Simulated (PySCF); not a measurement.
A structure optimised at PBE0-D3(BJ)/def2-SVP, used in a PySCF frequency run:

```
Mo
N 1 1.7108
H 2 1.0192 1 153.45
F 1 1.8576 2 109.64 3 -116.41
N 1 1.9074 2 104.80 3 123.86
H 5 1.0158 1 124.33 2 11.13
H 5 1.0174 6 111.62 1 167.45
S 1 2.1170 2 110.57 3 6.52
```

Task: Write its SMILES and formula.

Result: [NH]=[Mo]([NH2])([F])=[S], FH3MoN2S

Task: What are its rotational constants (standard atomic weights)?

Result: 3.2211, 2.2385, 2.0487 GHz
